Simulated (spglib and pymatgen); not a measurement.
Simulated powder pattern, Co Kα, λ = 1.79026 Å (kinematic, ideal powder, no thermal factors, no anomalous dispersion; the 14 strongest lines at most, above 1 %, up to 2θ = 90°):

| 2θ (°) | I/Imax (%) |
|---|---|
| 20.62 | 31 |
| 22.01 | 74 |
| 23.29 | 68 |
| 24.94 | 99 |
| 30.36 | 93 |
| 32.26 | 37 |
| 39.13 | 73 |
| 40.71 | 37 |
| 41.95 | 100 |
| 44.39 | 45 |
| 45.59 | 50 |
| 46.52 | 38 |
| 47.62 | 29 |
| 47.69 | 39 |

**Question.** To which candidate does the pattern belong?
A. Sm2S2O, P2₁/c (No. 14), a = 8.4452 Å, b = 7.0740 Å, c = 6.9996 Å, α = γ = 90.00°, β = 98.99°
B. Sm3Co11B4, P6/mmm (No. 191), a = b = 5.0592 Å, c = 9.6915 Å, α = β = 90.00°, γ = 120.00°
C. SmPS, Pnma (No. 62), a = 5.5000 Å, b = 5.4459 Å, c = 17.0049 Å, α = β = γ = 90.00°
D. SmBS3, Pna2₁ (No. 33), a = 7.4082 Å, b = 6.0564 Å, c = 8.8685 Å, α = β = γ = 90.00°

**Answer.** D, SmBS3, Pna2₁ (No. 33), a = 7.4082 Å, b = 6.0564 Å, c = 8.8685 Å, α = β = γ = 90.00°

Other candidates: Sm3Co11B4, DFT-relaxed, Materials Project mp-1189913; SmPS, DFT-relaxed, Materials Project mp-1191565; Sm2S2O, DFT-relaxed, Materials Project mp-8993.

Coordinates from mp-972448 of the Materials Project (computed, not measured). Worked out with spglib and pymatgen to 0.01 Å.
